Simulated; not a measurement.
# KSrYWO6 (F-43m): converging the G0W0 gap, part 2 of 2

Wanted: a G0W0 gap for KSrYWO6 (F-43m) that is converged in bands and cutoff, or an estimate of the limit.

G0W0 on PBE, plane waves, PAW; PAW set soft_1. Known limits of the many-body steps: not at the basis limit; no spin-orbit coupling; coarse k mesh.

So far. Step 4 (808 empty bands, screening to 180 eV): Against the run with 4×4×4 mesh, 375 empty bands, screening to 108 eV, PAW set soft_1 files, the gap moves by +0.04 eV.

### 5. Changing the k mesh: 2×2×2 mesh, 375 empty bands, screening to 108 eV, PAW set soft_1 files

Only the mesh changes. It samples the long-range screening, which converges on its own terms. Bands and cutoff differ from the step before, so it is read against an earlier run that matches them.

input.yaml

```yaml
crystal:
  lattice:
    - [0.0, 4.19349146, 4.19349146]
    - [4.19349146, 0.0, 4.19349146]
    - [4.19349146, 4.19349146, 0.0]
  atoms:
    - { symbol: K, position: [0.25, 0.25, 0.25] }
    - { symbol: Sr, position: [0.75, 0.75, 0.75] }
    - { symbol: "Y", position: [0.5, 0.5, 0.5] }
    - { symbol: W, position: [0.0, 0.0, 0.0] }
    - { symbol: O, position: [0.76724227, 0.23275773, 0.23275773] }
    - { symbol: O, position: [0.23275773, 0.76724227, 0.76724227] }
    - { symbol: O, position: [0.76724227, 0.76724227, 0.23275773] }
    - { symbol: O, position: [0.23275773, 0.23275773, 0.76724227] }
    - { symbol: O, position: [0.23275773, 0.76724227, 0.23275773] }
    - { symbol: O, position: [0.76724227, 0.23275773, 0.76724227] }
kpoints:
  mp_grid: { grid: [2, 2, 2] }
hamiltonian:
  xc: pbe
  pseudopotentials: { kind: paw, paw: { folder: soft_1 } }
scf:
  occupations: { method: fixed }
gw:
  n_empty_bands: 375
  ecut_chi: 108
  qp_bands: [v3, c3]
  qp_kpoints: band_edges
  screening: { model: contour_deformation }
```

Started as:

```sh
dft run input.yaml --threads 2 --pin off --max-ram 92160MiB --backend cuda --events-out ev --progress --plain --runs-dir out --devices 1 --max-vram 13GiB
```

Numbers of over 12 decimals in the logs are rounded to 6 here.

What it wrote:

```text
GPUs: using 1 of 1 available (devices: 1).
[...]
GPU FFT provider: cuFFT
GPU libraries: cuBLAS 13.8.2, cuFFT 12.4.0, cuSOLVER 12.3.4
Crystal: 10 atoms, lattice volume = 147.488 Å³
Basis set: ecut = 420 eV, 2891 PW (Γ)
Bands: 50, of which v1, the nominal top of the filled ones, is band 40 counted from 1 (39 counted from 0)
Symmetry: 24 space group operations
[...]
k-points: 3 of 8
[...]
1    39      7.3242   -25.0046     4.7901   -19.7062  0.7194     6.8100     6.8160  root
[...]
2    40      7.7893   -25.7133     4.7644   -20.5199  0.7218     7.3565     7.3603  root
     2    41     10.2477   -13.1928    -4.4648   -18.4779  0.7817    11.0786    11.0679  root
     2    42     11.6536   -16.8166    -4.3389   -22.2251  0.7500    12.7455    12.7232  root
     2    43     11.6536   -16.8166    -4.3389   -22.2251  0.7500    12.7455    12.7232  root
[key lines of the parts left out:]
SCF converged after 9 iterations
Free energy (F): -22733.383515 eV
Fermi energy:    7.832201 eV
```

Elapsed: 7.8 s, on 1 × NVIDIA H100 80GB HBM3 (shared by 6 runs) with 2 threads of AMD EPYC 7R13 (Zen 3), shared host; peak memory 1.2 GiB; 6.4 s of CPU time.

This step gave:

```yaml
bands_summed: 415
rpa_eps_infinity_on_this_mesh_eigenvalues: 5.176, 5.176, 5.176
plane_waves_in_the_screening_matrix: 339
g0w0_gap_on_the_mesh: 3.661 eV
k_of_the_valence_top: 0, 0, 0
k_of_the_conduction_bottom: 0, -0.5, -0.5
starting_gap_on_the_mesh: 2.415 eV
least_direct_g0w0_gap_on_the_computed_points: 3.708 eV
```

Against the run with 4×4×4 mesh, 375 empty bands, screening to 108 eV, PAW set soft_1 files, the gap moves by −0.09 eV, while the start moved by −0.05 eV.

### 6. Changing the frequency model: 4×4×4 mesh, 808 empty bands, screening to 180 eV, plasmon pole, PAW set soft_1 files

A plasmon pole stands in for the full frequency dependence of the screening; this run shows what that costs in accuracy. Bands and cutoff differ from the step before, so it is read against an earlier run that matches them.

Changes to input.yaml since step 5:

```diff
@@ -17,3 +17,3 @@
 kpoints:
-  mp_grid: { grid: [2, 2, 2] }
+  mp_grid: { grid: [4, 4, 4] }
 hamiltonian:
@@ -24,6 +24,6 @@
 gw:
-  n_empty_bands: 375
-  ecut_chi: 108
+  n_empty_bands: 808
+  ecut_chi: 180.0
   qp_bands: [v3, c3]
   qp_kpoints: band_edges
-  screening: { model: contour_deformation }
+  screening: { model: godby_needs }
```

What it wrote:

```text
GPUs: using 1 of 1 available (devices: 1).
[...]
GPU FFT provider: cuFFT
GPU libraries: cuBLAS 13.8.2, cuFFT 12.4.0, cuSOLVER 12.3.4
Crystal: 10 atoms, lattice volume = 147.488 Å³
Basis set: ecut = 420 eV, 2891 PW (Γ)
Bands: 50, of which v1, the nominal top of the filled ones, is band 40 counted from 1 (39 counted from 0)
Symmetry: 24 space group operations
[...]
k-points: 8 of 64 (time reversal used)
[...]
1    39      7.5543   -25.3081     4.5368   -20.1646  0.7623     6.9454     6.9476  root
[...]
7    40      7.4408   -25.1451     4.5820   -19.9304  0.7625     6.8058     6.8081  root
     7    41     11.0526   -15.1844    -4.3047   -20.3911  0.8014    11.9576    11.9545  root
     7    42     11.0623   -15.3558    -4.2203   -20.4807  0.8002    11.9699    11.9669  root
     7    43     11.6453   -16.8051    -4.3545   -22.2132  0.7894    12.7055    12.6989  root
[key lines of the parts left out:]
SCF converged after 9 iterations
Free energy (F): -22733.558550 eV
Fermi energy:    7.791168 eV
```

It took 75 s on 1 × NVIDIA H100 80GB HBM3 (shared by 6 runs) with 2 threads; peak memory 5.4 GiB; 2.1 min of CPU time.

This step gave:

| Quantity | Value |
| --- | --- |
| bands summed | 848 |
| plasmon-pole fit frequency | 27.35 eV |
| RPA ε∞ on this mesh (eigenvalues) | 4.365, 4.365, 4.365 |
| plane waves in the screening matrix | 869 |
| G0W0 gap on the mesh | 3.772 eV |
| k of the valence top | 0, 0, 0 |
| k of the conduction bottom | 0, -0.5, -0.5 |
| starting gap on the mesh | 2.462 eV |
| least direct G0W0 gap on the computed points | 3.816 eV |

Against the run with 4×4×4 mesh, 808 empty bands, screening to 180 eV, PAW set soft_1 files, the gap moves by −0.02 eV.

### 7. Changing the files and raising the bands: 4×4×4 mesh, 1198 empty bands, screening to 234 eV, hard PAW files

Other atomic data (hard PAW) test the pseudisation: the cutoff goes from 420 to 930 eV and the valence electrons from 80 to 94, which opens shells that were frozen. Bands and screening cutoff change too, so the step is no clean test of the files.

This step: G0W0 on PBE, plane waves, PAW.

Changes to input.yaml since step 6:

```diff
@@ -20,3 +20,3 @@
   xc: pbe
-  pseudopotentials: { kind: paw, paw: { folder: soft_1 } }
+  pseudopotentials: { kind: paw, source: dft }
 scf:
@@ -24,6 +24,6 @@
 gw:
-  n_empty_bands: 808
-  ecut_chi: 180.0
+  n_empty_bands: 1198
+  ecut_chi: 234.0
   qp_bands: [v3, c3]
   qp_kpoints: band_edges
-  screening: { model: godby_needs }
+  screening: { model: contour_deformation }
```

What it wrote:

```text
GPUs: using 1 of 1 available (devices: 1).
[...]
GPU FFT provider: cuFFT
GPU libraries: cuBLAS 13.8.2, cuFFT 12.4.0, cuSOLVER 12.3.4
Crystal: 10 atoms, lattice volume = 147.488 Å³
Basis set: ecut = 930 eV, 9409 PW (Γ)
Bands: 57, of which v1, the nominal top of the filled ones, is band 47 counted from 1 (46 counted from 0)
Symmetry: 24 space group operations
[...]
k-points: 8 of 64 (time reversal used)
[...]
1    46      8.1547   -25.3088     4.2810   -20.1610  0.7178     7.2715     7.2879  root
[...]
7    47      8.0410   -25.1498     4.3425   -19.9305  0.7153     7.1464     7.1643  root
     7    48     11.6597   -15.1451    -4.6015   -20.3576  0.7648    12.2762    12.2706  root
     7    49     11.6690   -15.3163    -4.5232   -20.4469  0.7636    12.2817    12.2764  root
     7    50     12.2547   -16.7664    -4.7311   -22.1836  0.7450    12.9493    12.9407  root
[key lines of the parts left out:]
SCF converged after 10 iterations
Free energy (F): -30229.702831 eV
Fermi energy:    8.391710 eV
```

Wall time 3.8 min (1 × NVIDIA H100 80GB HBM3 (shared by 6 runs) with 2 threads); peak memory 5.6 GiB; 6 min of CPU time.

This step gave:

* bands summed: 1245
* RPA ε∞ on this mesh (eigenvalues): 4.365, 4.365, 4.365
* plane waves in the screening matrix: 1243
* G0W0 gap on the mesh: 3.850 eV
* k of the valence top: 0, 0, 0
* k of the conduction bottom: 0, -0.5, -0.5
* starting gap on the mesh: 2.465 eV
* least direct G0W0 gap on the computed points: 3.889 eV

Against the run with 4×4×4 mesh, 808 empty bands, screening to 180 eV, PAW set soft_1 files, the gap moves by +0.05 eV.

### 8. Convergence and cost

Times are wall times on 1 × NVIDIA H100 80GB HBM3 (shared by 6 runs) with 2 threads of AMD EPYC 7R13 (Zen 3), shared host, good to a factor of about two.

```csv
mesh,files,frequency,bands summed,cutoff (eV),start (eV),G0W0 (eV),time,host memory (GiB)
4×4×4,PAW set soft_1,contour deformation,172,54,2.462,3.881,14 s,1.2
4×4×4,PAW set soft_1,contour deformation,415,108,2.462,3.755,23 s,1.6
4×4×4,PAW set soft_1,contour deformation,848,180,2.462,3.796,58 s,2.6
2×2×2,PAW set soft_1,contour deformation,415,108,2.415,3.661,7.8 s,1.2
4×4×4,PAW set soft_1,plasmon pole,848,180,2.462,3.772,75 s,5.4
4×4×4,hard PAW,contour deformation,1245,234,2.465,3.850,3.8 min,5.6
```

The parts of the quasiparticle energy at the two band edges (eV; QP = start + Σx + Σc − Vxc):

```csv
run,edge,start,Σx,Σc,Vxc,Z,QP
172 bands,valence top,7.79,-25.74,4.90,-20.64,0.73,7.59
172 bands,conduction bottom,10.25,-13.39,-3.89,-18.49,0.80,11.47
415 bands,valence top,7.79,-25.74,4.66,-20.64,0.73,7.35
415 bands,conduction bottom,10.25,-13.39,-4.25,-18.49,0.79,11.10
848 bands,valence top,7.79,-25.74,4.44,-20.64,0.72,7.13
848 bands,conduction bottom,10.25,-13.39,-4.43,-18.49,0.79,10.92
```

### 9. Results

- 172 bands, 54 eV: 3.881 eV
- 415 bands, 108 eV: 3.755 eV
- 848 bands, 180 eV: 3.796 eV
- mesh and start: 4×4×4, PBE

From 172 to 848 bands the gap moves by −0.08 eV while the time grows 4.0-fold. Σc changes by −0.46 eV at the valence top and −0.54 eV at the conduction bottom, so the levels themselves move more than the gap between them. The gap turns back along the series, so no limit is drawn from it. On the 2×2×2 mesh in place of 4×4×4 the gap differs by −0.09 eV, of which −0.05 eV is already in the start. The plasmon-pole model gives −0.02 eV against contour deformation, 2 % of the correction, and saved no time in this program. With hard PAW files and 1245 bands the gap is 3.85 eV. The many-body steps are scalar-relativistic: spin-orbit coupling is not in them.

[Paths, hosts, dates, memory and timing lines, banners, echoed tables and standing remarks are left out of the program output.]

[Logs are printed without paths, hosts, clocks, repeated set-up lines and the standing remarks that a program may print on its own settings, such as how far it seeks lower states.]

[Runs of the session that timed out or met a known fault of the program may be left out.]

[Cells called generated may have been cut or substituted from an entry of the Crystallography Open Database or the Materials Project.]

[Hosts, paths, dates, database ids (printed as entryN), source tags and the programs' standing remarks are cut or masked in the printed files.]
